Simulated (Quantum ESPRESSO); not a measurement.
**Converging the SCF threshold: ZrS2 (P3m1, 3 atoms in the cell)**

```
CELL_PARAMETERS angstrom
      3.67098     0.00000     0.00000
     -1.83549     3.17916     0.00000
      0.00000     0.00000     5.83746
ATOMIC_POSITIONS crystal
  Zr 0.00000 0.00000 0.00856
  S  0.33333 0.66667 0.25000
  S  0.66667 0.33333 0.75000
```

Level of theory: PBE, SSSP 1.1.2 efficiency (PBE) pseudopotentials (plane waves; Quantum ESPRESSO 7.5).

Base settings: ecutwfc = 40 Ry; ecutrho = 320 Ry; occupations = smearing; smearing = fermi-dirac; degauss = 0.00147 Ry; potentials = {Zr: Zr_pbe_v1.uspp.F.UPF, S: s_pbe_v1.4.uspp.F.UPF}; K_POINTS = automatic 4 4 2 0 0 0; conv_thr = 1e-10 Ry.

The mesh stays at the base's, so the ladder's end is converged at best in this setting alone.

Only quantities that move along the ladder and can be compared are tabulated; the gap is left out on so coarse a mesh.

The count of work is k-points × plane waves × bands × iterations; it is no time. 

The starting cell has typed, rounded lattice constants, without a prior relaxation at this level. Its lattice was rescaled by up to half a per cent. One atom was moved a little off its site on purpose.

| conv_thr | free energy less the last step's (meV/atom) | largest difference of a force vector from the last step's (eV/Å) | count of work / last |
|---|---|---|---|
| 0.0073 Ry | 14.07 | 0.759 | 0.25 |
| 0.00073 Ry | 1.90 | 0.025 | 0.31 |
| 7.3e-05 Ry | 0.04 | 0.035 | 0.44 |
| 7.3e-06 Ry | 0.01 | 0.003 | 0.50 |
| 7.3e-07 Ry | 0.00 | 0.004 | 0.56 |
| 7.3e-08 Ry | 0.00 | 0.000 | 0.62 |
| 7.3e-09 Ry | 0.00 | 0.000 | 0.69 |
| 7.3e-10 Ry | 0.00 | 0.000 | 0.81 |
| 1e-10 Ry | 0.00 | 0.000 | 0.81 |
| 7.3e-12 Ry | 0.00 | 0.000 | 0.81 |
| 7.3e-14 Ry | 0.00 | 0.000 | 1.0 |

Coarsest conv_thr that holds the free energy within 0.5 meV/atom of the last step, with all finer ones: 7.3e-05 Ry, at 0.44 of the last step's count of work; the step before is off by 1.9 meV/atom.

Coarsest conv_thr that holds the forces within 0.005 eV/Å of the last step, with all finer ones: 7.3e-06 Ry; the step before is off by 0.035 eV/Å.
